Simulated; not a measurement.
Molecule: SiCl₃ (charge -1, singlet). It need not be the lowest isomer of its formula. Whether it binds its extra electron was not tested at this geometry. 
Geometry from a B3LYP-D3(BJ)/def2-TZVP optimisation:
SMILES: Cl[Si-](Cl)Cl
```xyz
4

Si    -0.0410    -0.0297     0.8560
Cl    -0.0354     1.9437    -0.1700
Cl     1.7099    -0.9220    -0.1858
Cl    -1.6407    -0.9973    -0.3490
```
Charge -1, spin multiplicity 1.

Basis-set convergence of Hartree-Fock and CCSD(T) correlation energies (hartree) with the program. Cores are frozen in the correlated levels unless marked. Spin-orbit coupling is left out. No relativistic terms.

```json
[
 {"basis": "aug-cc-pV(D+d)Z", "functions": "128", "E(HF)": "-1667.65459", "E(corr, CCSD(T))": "-0.61765"},
 {"basis": "aug-cc-pV(T+d)Z", "functions": "220", "E(HF)": "-1667.70299", "E(corr, CCSD(T))": "-0.79072"},
 {"basis": "aug-cc-pV(Q+d)Z", "functions": "356", "E(HF)": "-1667.71436", "E(corr, CCSD(T))": "-0.85096"}
]
```

Extrapolating the two largest sets (X = 3 and 4) as X^-3: E(corr) = (64·(-0.85096) - 27·(-0.79072))/37 = -0.8949 Eh, an estimate of the basis-set limit. The largest set recovers 95.1 % of it, the smallest 69.0 %.
